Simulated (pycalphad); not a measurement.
Source of the numbers: pycalphad with the COST 507 light-alloy database (1999); pressure 1 atm. These are 1990s assessments: newer ones move some temperatures and phases. The system is extrapolated from its subsystems; higher-order compounds may be missing. Amounts are mole fractions of atoms.

Task: Give the equilibrium state of Mg-0.1Cr-2.14Mn (at.%) at 497 °C.

Result: hcp, fraction 0.981, with <0.01 Cr, 0.34 Mn at.%; α-Mn, fraction 0.019, with 5.2 Cr, 94.8 Mn at.%.

Task: Give the equilibrium state of Mg-0.1Cr-2.14Mn (at.%) at 657 °C.

Result: liquid, fraction 0.986, with <0.01 Cr, 0.83 Mn at.%; α-Mn, fraction 0.014, with 7.1 Cr, 92.9 Mn at.%.
